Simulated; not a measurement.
# C on Ni(111): change of the work function, part 4 of 4

Aim: the work function of Ni(111) at several coverages of C (fcc site), and the dipole that each adsorbate carries.

Plane-wave DFT, PBE, built-in PAW.

So far, work function, upper face (eV): step 2 (the clean slab) 5.07; step 3 (37 atoms, coverage 0.111 ML, cell 3x3) 5.34; step 4 (17 atoms, coverage 0.25 ML, cell 2x2) 5.66.

**5. The covered slab, k-mesh 6×6×1, coverage 0.5 ML**

System of this step: Ni8C (C/Ni(111)). The cell holds 18 atoms: 16 Ni and 2 C. Its edges and angles: a = 4.978 Å, b = 4.978 Å, c = 25.539 Å, α = 90.0°, β = 90.0°, γ = 60.0°. Vacuum lies along c.

Another coverage, to see how the dipoles act on each other as their distance changes.

Contents of input.yaml:

```yaml
crystal:
  lattice:
    - [4.9780317395, 0.0, 0.0]
    - [2.4890158698, 4.3111019473, 0.0]
    - [0.0, 0.0, 25.5389517795]
  atoms:
    - { symbol: Ni, position: [0.0, 0.0, 0.3524028738], spin: 0.7 }
    - { symbol: Ni, position: [0.1666666667, 0.1666666667, 0.4319782989], spin: 0.72 }
    - { symbol: Ni, position: [0.3333333333, 0.3333333333, 0.5112890844], spin: 0.72 }
    - { symbol: Ni, position: [0.0, 0.0, 0.5898036209], spin: 0.7 }
    - { symbol: Ni, position: [0.0, 0.5, 0.3524028738], spin: 0.7 }
    - { symbol: Ni, position: [0.1666666667, 0.6666666667, 0.4319782989], spin: 0.72 }
    - { symbol: Ni, position: [0.3333333333, 0.8333333333, 0.5112890844], spin: 0.72 }
    - { symbol: Ni, position: [0.0, 0.5, 0.5898036209], spin: 0.7 }
    - { symbol: Ni, position: [0.5, 0.0, 0.3524028738], spin: 0.7 }
    - { symbol: Ni, position: [0.6666666667, 0.1666666667, 0.4319782989], spin: 0.72 }
    - { symbol: Ni, position: [0.8333333333, 0.3333333333, 0.5112890844], spin: 0.72 }
    - { symbol: Ni, position: [0.5, 0.0, 0.5898036209], spin: 0.7 }
    - { symbol: Ni, position: [0.5, 0.5, 0.3524028738], spin: 0.7 }
    - { symbol: Ni, position: [0.6666666667, 0.6666666667, 0.4319782989], spin: 0.72 }
    - { symbol: Ni, position: [0.8333333333, 0.8333333333, 0.5112890844], spin: 0.72 }
    - { symbol: Ni, position: [0.5, 0.5, 0.5898036209], spin: 0.7 }
    - { symbol: C, position: [0.1666666667, 0.1666666667, 0.6475971262] }
    - { symbol: C, position: [0.6666666667, 0.1666666667, 0.6475971262] }
magnetization:
  spin_polarized: true
kpoints:
  mp_grid: { grid: [6, 6, 1] }
hamiltonian:
  xc: pbe
scf:
  occupations: { method: fermi_dirac, width: 0.1 }
  convergence: { dr2_threshold: 1.0e-08 }
efield:
  axis: 3
  dipole_correction: true
  ramp_position: 0.97
  ramp_width: 0.06
relax:
  f_tol: 0.02
  max_steps: 60
  constraints: [{ sites: [0, 1, 4, 5, 8, 9, 12, 13] }]
output:
  dos: { projected: true, e_range: [-8, 4] }
  write_potential: true
  write_density: true
  volumetric_format: npy
  elf: true
```

Launch:

```console
$ dft run input.yaml --threads 4 --pin off --max-ram 16384MiB --backend cpu --events-out ev --progress --plain --runs-dir out
```

Numbers of over 12 decimals in the logs are rounded to 6 here.

The log of the run:

```text
[...]
Crystal: 18 atoms, lattice volume = 548.086 Å³
Basis set: ecut = 420 eV, 10663 PW (Γ), exchange–correlation on 72×72×360 points (8 copies of the dense FFT grid, shifted against one another)
Bands: 185, of which v1, the nominal top of the filled ones, is band 148 counted from 1 (147 counted from 0)
[...]
- { symbol: Ni, position: [0.5, 0.5, 0.352403] }
    - { symbol: Ni, position: [0.66666666665, 0.666667, 0.4319782989] }
    - { symbol: Ni, position: [0.833875, 0.832250, 0.511775] }
    - { symbol: Ni, position: [0.508664, 0.482671, 0.591322] }
    - { symbol: C, position: [0.162276, 0.175449, 0.635127] }
    - { symbol: C, position: [0.662276, 0.175449, 0.635127] }
[key lines of the parts left out:]
SCF converged after 15 iterations
Magnetization: 7.3841 μB (151.6921 up, 144.3079 down)
Free energy (F): -93929.240752 eV
Fermi energy:    2.450587 eV
Dipole field:    D = -0.030965 V/Å  (p = -0.093792 e·Å, saw-weighted, corrected)
Work function:   Φ+ = 5.8674 eV   Φ− = 5.0766 eV
```

Wall time 17 min (4 threads of Arm Neoverse V1, shared host); peak memory 3.7 GiB; 66 min of CPU time.

The steps of the relaxation:

```
step  energy less that of the first step (eV)  largest force component (eV/Å)
   1                                   0.0000                          3.2531
   2                                  -0.8004                          2.8223
   3                                  -1.8006                          0.9951
   4                                  -1.8871                          0.1575
   5                                  -1.8952                          0.0365
   6                                  -1.8961                          0.0097
```

The run keeps the 4 symmetry operations that it works with, so distortions that break them were not tested.

The atoms that moved most (Å):

```
atom     dx      dy      dz  length
 C18  0.000   0.038  -0.318   0.321
 C17  0.000   0.038  -0.318   0.321
 Ni4  0.000  -0.112   0.177   0.209
Ni12  0.000  -0.112   0.177   0.209
Ni16  0.000  -0.075   0.039   0.084
 Ni8  0.000  -0.075   0.039   0.084
Ni11  0.000  -0.011  -0.022   0.025
 Ni3  0.000  -0.011  -0.022   0.025
```

The relaxed structure:

```xyz
18
Lattice="4.9780 0.0000 0.0000 2.4890 4.3111 0.0000 0.0000 0.0000 25.5390" Properties=species:S:1:pos:R:3
Ni    0.0000    0.0000    9.0000
Ni    1.2445    0.7185   11.0323
Ni    2.4890    1.4258   13.0354
Ni    0.0000   -0.1121   15.2398
Ni    1.2445    2.1556    9.0000
Ni    2.4890    2.8741   11.0323
Ni    3.7335    3.5879   13.0702
Ni    1.2445    2.0808   15.1017
Ni    2.4890    0.0000    9.0000
Ni    3.7335    0.7185   11.0323
Ni    4.9780    1.4258   13.0354
Ni    2.4890   -0.1121   15.2398
Ni    3.7335    2.1556    9.0000
Ni    4.9780    2.8741   11.0323
Ni    6.2225    3.5879   13.0702
Ni    3.7335    2.0808   15.1017
C     1.2445    0.7564   16.2205
C     3.7335    0.7564   16.2205
```

The relaxation took 6 steps and lowered the energy by 1.9 eV; the largest force on the free atoms ends at 0.0097 eV/Å.

The covered face has 5.87 eV, +0.80 eV against the clean one; the bare back face has moved by -0.01 eV, a measure of how thin the slab is.

**6. The covered slab, k-mesh 12×12×1, coverage 1 ML**

System of this step: Ni4C (C/Ni(111)). The cell holds 5 atoms: 4 Ni and 1 C. Cell: a = 2.489 Å, b = 2.489 Å, c = 25.539 Å, α = 90.0°, β = 90.0°, γ = 60.0°. Vacuum lies along c.

Another coverage, to see how the dipoles act on each other as their distance changes.

input.yaml, the sections that differ from step 5:

```yaml
crystal:
  lattice:
    - [2.4890158698, 0.0, 0.0]
    - [1.2445079349, 2.1555509736, 0.0]
    - [0.0, 0.0, 25.5389517795]
  atoms:
    - { symbol: Ni, position: [0.0, 0.0, 0.3524028738], spin: 0.7 }
    - { symbol: Ni, position: [0.3333333333, 0.3333333333, 0.4319782989], spin: 0.72 }
    - { symbol: Ni, position: [0.6666666667, 0.6666666667, 0.5112890844], spin: 0.72 }
    - { symbol: Ni, position: [0.0, 0.0, 0.5898036209], spin: 0.7 }
    - { symbol: C, position: [0.3333333333, 0.3333333333, 0.6475971262] }
kpoints:
  mp_grid: { grid: [12, 12, 1] }
relax:
  f_tol: 0.02
  max_steps: 60
  constraints: [{ sites: [0, 1] }]
output:
  write_potential: true
  write_density: true
  volumetric_format: npy
# magnetization, hamiltonian, scf, efield: as in step 5
```

The log of the run:

```text
[...]
Crystal: 5 atoms, lattice volume = 137.022 Å³
Basis set: ecut = 420 eV, 2551 PW (Γ), exchange–correlation on 36×36×360 points (8 copies of the dense FFT grid, shifted against one another)
Bands: 48, of which v1, the nominal top of the filled ones, is band 38 counted from 1 (37 counted from 0)
[...]
F+E_penalty+E_count = -23605.80658896 eV   max|allowed force component| = 1.705e-4 eV/Å
  atoms:
[...]
- { symbol: Ni, position: [0.333333, 0.333333, 0.431978] }
    - { symbol: Ni, position: [0.666667, 0.666667, 0.511075] }
[...]
- { symbol: C, position: [0.333333, 0.333333, 0.641224] }
[key lines of the parts left out:]
SCF converged after 15 iterations
Magnetization: 2.1770 μB (39.0885 up, 36.9115 down)
Free energy (F): -23605.806589 eV
Fermi energy:    2.702787 eV
Dipole field:    D = -0.050865 V/Å  (p = -0.038516 e·Å, saw-weighted, corrected)
Work function:   Φ+ = 6.3743 eV   Φ− = 5.0752 eV
```

It took 84 s on 4 threads; peak memory 0.56 GiB.

The steps of the relaxation:

```
step  energy less that of the first step (eV)  largest force component (eV/Å)
   1                                   0.0000                          2.1523
   2                                  -0.1055                          1.7533
   3                                  -0.3054                          0.4310
   4                                  -0.3154                          0.0729
   5                                  -0.3156                          0.0265
   6                                  -0.3157                          0.0002
```

Forces are held to the 6 operations that the run works with; a distortion that breaks them can't arise in this run.

The atoms that moved most (Å):

```
atom     dx     dy      dz  length
  C5  0.000  0.000  -0.163   0.163
 Ni4  0.000  0.000   0.151   0.151
 Ni3  0.000  0.000  -0.005   0.005
```

The relaxed structure:

```xyz
5
Lattice="2.4890 0.0000 0.0000 1.2445 2.1556 0.0000 0.0000 0.0000 25.5390" Properties=species:S:1:pos:R:3
Ni    0.0000    0.0000    9.0000
Ni    1.2445    0.7185   11.0323
Ni    2.4890    1.4370   13.0523
Ni    0.0000    0.0000   15.2137
C     1.2445    0.7185   16.3762
```

Running mean over 2.032 Å of the planar mean; the ramp of the sawtooth is left out. Electron's electrostatic potential energy less the Fermi level against z:

```
z (Å)  electron's electrostatic potential energy less the Fermi level (eV)
  3.0                                                                 5.08
  3.5                                                                 5.08
  4.0                                                                 5.07
  4.5                                                                 5.07
  5.0                                                                 5.07
  5.5                                                                 5.06
  6.0                                                                 5.02
  6.5                                                                 4.89
  7.0                                                                 4.39
  7.5                                                                 2.26
  8.0                                                                -3.19
  8.5                                                                -8.39
  9.0                                                                -10.0
  9.5                                                                -10.3
 10.0                                                                -10.3
 10.5                                                                -10.3
 11.0                                                                -10.4
 11.5                                                                -10.4
 12.0                                                                -10.5
 12.5                                                                -10.4
 13.0                                                                -10.2
 13.5                                                                -9.83
 14.0                                                                -9.22
 14.5                                                                -9.86
 15.0                                                                -11.9
 15.5                                                                -14.9
 16.0                                                                -13.3
 16.5                                                                -7.23
 17.0                                                                -2.27
 17.5                                                                 2.42
 18.0                                                                 5.49
 18.5                                                                 6.20
 19.0                                                                 6.34
 19.5                                                                 6.37
 20.0                                                                 6.37
 20.5                                                                 6.37
 21.0                                                                 6.37
 21.5                                                                 6.37
 22.0                                                                 6.37
 22.5                                                                 6.37
```

The relaxation took 6 steps and lowered the energy by 0.32 eV; the largest force on the free atoms ends at 1.7e-4 eV/Å.

The covered face has 6.37 eV, +1.30 eV against the clean one; the bare back face has moved by -0.01 eV, a measure of how thin the slab is.

**7. Work function against coverage**

This step: plane-wave DFT, PBE, built-in PAW; work function against coverage.

The runs are now put side by side.

Numbers from this step:

```yaml
work_function_of_the_clean_face: 5.072 eV
largest_change_of_the_work_function: 1.302 eV
```

The work function of the covered face by coverage:

```
coverage (adsorbates/nm²)  work function of the covered face (eV)
                     0.00                                    5.07
                     2.07                                    5.34
                     4.66                                    5.66
                     9.32                                    5.87
                    18.64                                    6.37
```

The dipole per adsorbate comes from the change of the cell's dipole. Coverage, by row:

```
coverage (1/nm²)  coverage (ML)  work function (eV)  change (eV)  dipole per adsorbate, positive end outwards (debye)  mean height of the added atoms over the highest substrate atom (Å)
           2.071         0.1111               5.338       0.2662                                               -0.343                                                              0.9552
            4.66           0.25               5.663        0.591                                               -0.339                                                              0.9819
           9.319            0.5               5.867       0.7954                                               -0.228                                                              0.9806
           18.64              1               6.374        1.302                                               -0.186                                                               1.163
```

**8. What came out**

```json
{
 "work function of the clean face": "5.07 eV",
 "work function at 0.11 ML": "5.34 eV",
 "work function at 0.25 ML": "5.66 eV",
 "work function at 0.5 ML": "5.87 eV",
 "work function at 1 ML": "6.37 eV",
 "dipole per adsorbate at 0.11 ML, positive end outwards": "-0.34 D"
}
```

In words: C raises the work function of Ni(111) at the lowest coverage, by 0.27 eV: the adsorbate layer has its negative end outwards. The dipole per adsorbate falls from 0.34 to 0.19 D as the layer fills. Neighbouring dipoles depolarise each other, and heights and bonding change with coverage too. The slab has 4 layers, at the tabulated experimental lattice constant, one starting site was run, and quantum-size effects of a slab this thin can reach one or two tenths of an eV. The magnetic order is the one reached from the typed start; other orders were not compared.

[Logs are printed without paths, hosts, clocks, repeated set-up lines and the standing remarks that a program may print on its own settings, such as how far it seeks lower states.]

[Hosts, paths, dates, database ids (printed as entryN), source tags and the programs' standing remarks are cut or masked in the printed files.]

[Maps of the electrostatic potential energy from the program leave out the sawtooth potential of an applied field or a dipole correction, so their vacuum need not be flat; planar profiles and work functions include it.]
